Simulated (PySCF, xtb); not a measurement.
C₄H₉FO, SMILES C([C@H](CO)F)C. The values are those of a single conformer.

Harmonic wavenumbers (cm⁻¹) from xtb with GFN2-xTB at its own minimum, in rising order: 80, 95, 196, 239, 246, 342, 410, 470, 502, 803, 864, 954, 994, 1034, 1083, 1104, 1114, 1128, 1181, 1245, 1280, 1285, 1316, 1342, 1351, 1415, 1466, 1474, 1500, 1502, 2880, 2894, 2989, 2992, 2999, 3032, 3044, 3047, 3538.

Question: What does ωB97X-D3(BJ)/def2-SVP in PySCF give at its own minimum? (Estimate from the structure and the level; the computed values follow.)

Answer: 96, 128, 208, 243, 259, 313, 430, 478, 533, 782, 852, 974, 1004, 1073, 1098, 1149, 1155, 1170, 1230, 1293, 1333, 1353, 1390, 1409, 1436, 1452, 1468, 1480, 1493, 1501, 3039, 3052, 3066, 3079, 3138, 3141, 3157, 3172, 3884. Paired by order, the mean absolute difference is 57 cm⁻¹ and the zero-point energies are 79.2 and 82.2 kcal/mol.
